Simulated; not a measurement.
# Anharmonic phonons and stability of ScBe (hypothetical, Pm-3m), part 3 of 3

Wanted: self-consistent phonon frequencies, thermal pressure and a stability verdict for ScBe (hypothetical). The crystal structure is hypothetical: it was made by swapping elements on a known structure type.

DFT PBEsol, scalar-relativistic, plane waves, PAW; PAW set soft_1.

So far. Step 2 (Probe on a coarse mesh): The start is under -8.9 GPa at this level and looks like a metal on this mesh. Step 5 (Tight relaxation): The residual pressure is 0.0076 GPa, small enough for phonons. The relaxed cell has a = 3.145 Å (conventional setting).

## Step 6: Sampling the crystal at temperature (continued)

900 K; each column in its own order of rank; one wavevector of each set of like ones; translations left out; no LO-TO term. Modes at 900K, by row, the first 40 of 57 rows:

```tsv
q1	q2	q3	rank	harmonic (cm⁻¹)	gaussian (cm⁻¹)	gaussian error (cm⁻¹)	hessian (cm⁻¹)	hessian error (cm⁻¹)	path integral (cm⁻¹)	path integral error (cm⁻¹)
0	0	0	1	432.4	438.1	0.7	422.8	1.1	415.9	1.3
0	0	0	2	432.4	438.1	0.7	422.8	1.1	415.9	1.3
0	0	0	3	432.4	438.1	0.7	422.8	1.1	415.9	1.3
0	0	0.25	1	123.2	125	0.2	115	0.4	110.7	0.6
0	0	0.25	2	123.2	125	0.2	115	0.4	110.7	0.6
0	0	0.25	3	156.5	161.1	0.4	153.1	0.5	151.8	0.9
0	0	0.25	4	389.5	400.7	1.1	379.3	1.7	374	2.3
0	0	0.25	5	431.2	433.5	0.7	417.8	0.9	412.8	1.3
0	0	0.25	6	431.2	433.5	0.7	417.8	0.9	412.8	1.3
0	0	0.5	1	176.5	178.3	0.2	165.7	0.8	160.5	0.8
0	0	0.5	2	176.5	178.3	0.2	165.7	0.8	160.5	0.8
0	0	0.5	3	232.2	232.8	2	221.2	3.4	219.1	2.4
0	0	0.5	4	282.4	318.7	1.5	287.1	2.5	284.3	2.8
0	0	0.5	5	428.8	429.1	0.6	415.6	1.2	409.9	1.2
0	0	0.5	6	428.8	429.1	0.6	415.6	1.2	409.9	1.2
0	0.25	0.25	1	111.5	109.7	0.3	102.6	0.4	102	0.5
0	0.25	0.25	2	137.9	142	0.1	130.3	1.2	125.9	0.7
0	0.25	0.25	3	204.5	209.9	0.5	199.1	0.7	196	0.5
0	0.25	0.25	4	371	381.8	0.9	360.6	1.2	356.4	1.4
0	0.25	0.25	5	396.5	410.5	0.8	390.4	1.2	386.8	1.6
0	0.25	0.25	6	437.3	438.7	0.6	424	0.8	419.3	1.3
0	0.25	0.5	1	128.2	140.2	0.4	123	0.9	122	1.1
0	0.25	0.5	2	146.8	152	0.5	139.1	1	134.9	0.8
0	0.25	0.5	3	187.1	194.1	0.4	185.3	0.6	184.9	0.6
0	0.25	0.5	4	295.6	338.2	0.5	311.3	2.6	311	1.5
0	0.25	0.5	5	382.3	400.2	1	380.5	1.3	378.2	1.8
0	0.25	0.5	6	444.7	444.7	0.7	431.7	1	426.9	1.4
0	0.5	0.5	1	73.1	107.5	0.5	87.1	1.4	90.4	1.2
0	0.5	0.5	2	73.1	107.5	0.5	87.1	1.4	90.4	1.2
0	0.5	0.5	3	102.6	116.2	0.8	104.1	1.5	101.3	1.2
0	0.5	0.5	4	343.2	368.5	0.7	346.1	2.1	345.4	1.5
0	0.5	0.5	5	343.2	368.5	0.7	346.1	2.1	345.4	1.5
0	0.5	0.5	6	456.9	457.7	1.5	445.7	1.7	442.3	2.3
0.25	0.25	0.25	1	166.4	173.9	0.4	163.8	0.6	161.3	0.7
0.25	0.25	0.25	2	177.9	176.4	0.3	165.3	0.4	161.3	0.7
0.25	0.25	0.25	3	177.9	176.4	0.3	165.3	0.4	162.1	0.6
0.25	0.25	0.25	4	378	396.7	0.7	376.9	1	374.3	1.6
0.25	0.25	0.25	5	397.2	405.7	0.8	385	1.3	381.5	1.3
0.25	0.25	0.25	6	397.2	405.7	0.8	385	1.3	381.5	1.3
0.25	0.25	0.5	1	95.1	113.7	0.4	95.2	0.8	93.1	0.9
```

By temperature, by row:

```tsv
T (K)	verdict	pressure (GPa)	error (GPa)	vibrational free energy (eV/cell)	entropy (J/mol-cell/K)	free energy beyond the Gaussian (eV/cell)	mean-square displacement of the first Sc, sum over three axes, rings (Å²)	rings doubtful
150	stable	0.6598	0.014	0.0899	20.24	-5.49e-4	0.01118	false
300	stable	0.9264	0.0085	0.03775	45.33	-0.00185	0.02051	false
450	stable	1.255	0.014	-0.04712	63.04	-0.00379	0.03046	false
600	stable	1.619	0.019	-0.1558	76.3	-0.0062	0.04112	false
900	stable	2.351	0.022	-0.4249	95.5	-0.0126	0.06387	false
```

Table of lowest frequency on the supercell's wavevectors (translations apart) by temperature:

```tsv
temperature (K)	harmonic (cm⁻¹)	gaussian (cm⁻¹)	hessian (cm⁻¹)	path integral (cm⁻¹)
150	73.2	87.6	80.7	81.3
300	73.2	92.7	81.1	82.6
450	73.2	98.4	83.8	85.9
600	73.2	102	84.7	86.6
900	73.2	108	87.1	90.4
```

Free-energy Hessian at 900 K, interpolated by phonopy, no LO-TO term. The phonon branches at the labelled points (cm⁻¹):

```tsv
point	branch 1	branch 2	branch 3	branch 4	branch 5	branch 6
Γ	0	0	0	423	423	423
halfway	115	115	153	379	418	418
X	166	166	221	287	416	416
halfway	123	139	185	311	380	432
M	87	87	104	346	346	446
halfway	103	130	199	361	390	424
Γ	0	0	0	423	423	423
halfway	164	165	165	377	385	385
R	246	246	246	300	300	300
halfway	95	198	213	314	382	396
X	166	166	221	287	416	416
jump to M	87	87	104	346	346	446
halfway	170	170	196	328	328	397
R	246	246	246	300	300	300
```

The phonon branches as a text plot (rows in cm⁻¹):

```
    436 |           ********                              **
    418 |***********        **********               *****  *
    399 |  *      **        ****     ***            ****     *
    381 |   *       *         *       ****        ***
    362 |    *       *    ****            *       **          *
    344 |            *******               **    *        ***  *
    325 |     *                              *  ****         **
    306 |      *   **                        *****  **         **
    288 |       ***                                   ****
    269 |
    251 |                                     ***               *
    232 |                                    *  ****           **
    214 |      ****                        ***   *  * ****    **
    195 |     *    *       ***            *      *****       **
    176 |    *      *         *       **   **         ***   **
    158 |   * ******      *          *  ***             **
    139 |    *     ***     *** *                  **       **
    121 |  **       **  ***   *       **              **  **
    102 |            *********                      *     *
     84 | **          **      **   ***               *
     65 | *                    ***
     46 |*                      ** **
     28 |*                      **
      9 |                         *
         Γ      X      M          Γ            R        X|M     R
```

The lowest frequency on the supercell's wavevectors (translations apart) is 73.2 cm⁻¹ at 300 K (harmonic); 92.7 cm⁻¹ at 300 K (gaussian); 81.1 cm⁻¹ at 300 K (hessian). On this path the spectrum ends at 446 cm⁻¹ (at M).

## Step 7: Results

* 150 K: stable; softest mode 80.7 cm⁻¹ (harmonic 73.2); pressure 0.660 GPa
* 300 K: stable; softest mode 81.1 cm⁻¹ (harmonic 73.2); pressure 0.926 GPa
* 450 K: stable; softest mode 83.8 cm⁻¹ (harmonic 73.2); pressure 1.25 GPa
* 600 K: stable; softest mode 84.7 cm⁻¹ (harmonic 73.2); pressure 1.62 GPa
* 900 K: stable; softest mode 87.1 cm⁻¹ (harmonic 73.2); pressure 2.35 GPa

**Reading.** At fixed cell ScBe (hypothetical) is judged stable at 150 K, stable at 300 K, stable at 450 K, stable at 600 K and stable at 900 K. The crystal is harmonically stable on these wavevectors; at fixed cell its lowest frequency is 73.2 cm⁻¹ in the harmonic picture and 87.1 cm⁻¹ from the free energy at 900 K. The free-energy curvature lies below the Gaussian's frequency because the cubic (bubble) term lowers it; of these two only the curvature can turn negative. At 900 K the largest relative shift among harmonically stable modes above 20 cm⁻¹ that exceeds three times its error is at q = (0, 0.5, 0.5): 73.1 cm⁻¹ becomes 87.1 ± 1.4 cm⁻¹, matching modes by rank. The pressure column includes 0.0073 GPa of the lattice at rest on the supercell's coarser k-mesh; in the Gaussian the ions' motion adds +2.34 GPa at 900 K, from the supercell's own modes alone. The cell is held fixed, the 128-atom supercell samples only its own wavevectors, and linewidths are not included; the verdicts are statistical. The PAW files were made for PBE and are used here under another functional, for which the program regenerates the frozen cores.

Measured cost of this study's runs, whether or not they are used above (PBEsol, ScBe, cutoff 420 eV), all on 1 × NVIDIA GB200 (shared by up to 2 runs) with 18 threads of Arm Neoverse V2, shared host:

| run | atoms | k-mesh | supercell | wall time |
| --- | --- | --- | --- | --- |
| SCF | 2 | 6×6×6 | – | 0.74 s |
| cell relaxation | 2 | 6×6×6 | – | 1.8 s |
| cell relaxation | 2 | 14×14×14 | – | 2.3 s |
| cell relaxation | 2 | 16×16×16 | – | 1.7 s |
| finite-displacement phonons, self-consistent phonons and interpolated qmesh | 2 in the unit cell | 12×12×12 | 4×4×4 | 23 min |

[Logs are printed without paths, hosts, clocks, repeated set-up lines and the standing remarks that a program may print on its own settings, such as how far it seeks lower states.]

[Hosts, paths, dates, database ids (printed as entryN), source tags and the programs' standing remarks are cut or masked in the printed files.]

[A step with changed settings may run another functional than the one named; its input shows which.]

[Pressures of single members of a volume series are the stress at the run's cutoff; with an incomplete basis they can lie off −dE/dV of the same runs, and they are not shown converged.]
